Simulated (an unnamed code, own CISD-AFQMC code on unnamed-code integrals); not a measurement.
C2H4, SMILES `[CH]C` (lower triplet) (charge 0, multiplicity 3). This triplet lies 0.14 eV below the relaxed singlet at the level composite: frozen-core CCSD(T) with HF/cc-pVQZ and the correlation energy extrapolated as X^-3 from cc-pVTZ and cc-pVQZ, plus CCSDT(Q) minus CCSD(T) in cc-pVDZ // PBE0-D3(BJ)/def2-TZVP (unnamed code).

Z-matrix (Å, degrees):
```
C
H 1 1.0947
H 1 1.0995 2 106.99
H 1 1.0995 2 106.99 3 -114.80
C 1 1.4569 2 110.94 3 122.60
H 5 1.0811 1 134.47 2 -179.95
```
Charge 0, spin multiplicity 3.

Frozen-core correlation energies in cc-pVDZ at a geometry from PBE0-D3(BJ)/def2-TZVP, on an HF energy of -77.97031 Ha (<S^2> = 2.02). Wave-function levels are from the unnamed code, the walk from an own CISD-AFQMC code on the unnamed code integrals (time step 0.005/Ha, trial state from CCSD amplitudes, largest double 0.03).

```
level     correlation energy (mHa)
--------  ------------------------
MP2                         -233.7
CCSD                        -268.1
CCSD(T)                     -274.4
CCSDT(Q)                    -275.5
```

What correlation energy does phaseless AFQMC give, and where does it lie among these levels?

-275.3 ± 0.2 mHa (one standard error). AFQMC minus each level: MP2 -41.6 mHa, CCSD -7.3 mHa, CCSD(T) -0.9 mHa, CCSDT(Q) +0.1 mHa.
